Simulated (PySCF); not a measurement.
Al(Me)3(NH3), C3H12AlN, singlet (GFN2-xTB optimised geometry):

```
17

Al    -0.592    -0.741     0.000
C     -1.541    -1.134     1.722
H     -1.103    -0.639     2.595
H     -1.515    -2.204     1.952
H     -2.603    -0.864     1.715
C      1.414    -0.741     0.000
H      1.858    -0.274     0.886
H      1.860    -0.242    -0.867
H      1.808    -1.762    -0.019
C     -1.542    -1.135    -1.721
H     -1.544    -2.209    -1.934
H     -1.083    -0.666    -2.599
H     -2.596    -0.836    -1.727
N     -0.870     1.351     0.000
H     -0.453     1.761    -0.829
H     -0.435     1.762     0.819
H     -1.860     1.574     0.011
```

Calculation: PySCF with PBE0/def2-SVP.

Task: What are the frontier orbital energies and the dipole moment?

Result: HOMO-2 -8.47 eV, HOMO-1 -6.77 eV, HOMO -6.77 eV, LUMO 0.58 eV, LUMO+1 1.70 eV; dipole moment 4.67 D.

On the same geometry PBE/def2-SVP run with PySCF gives HOMO-2 -7.01 eV, HOMO-1 -5.45 eV, HOMO -5.45 eV, LUMO -0.31 eV, LUMO+1 0.92 eV; dipole moment 4.63 D.

Meta-Löwdin charges at PBE0/def2-SVP: Al1 0.71, C2 -0.62, H3 0.09, H4 0.10, H5 0.09, C6 -0.62, H7 0.09, H8 0.09, H9 0.10, C10 -0.62, H11 0.10, H12 0.09, H13 0.09, N14 -0.45, H15 0.24, H16 0.24, H17 0.24.
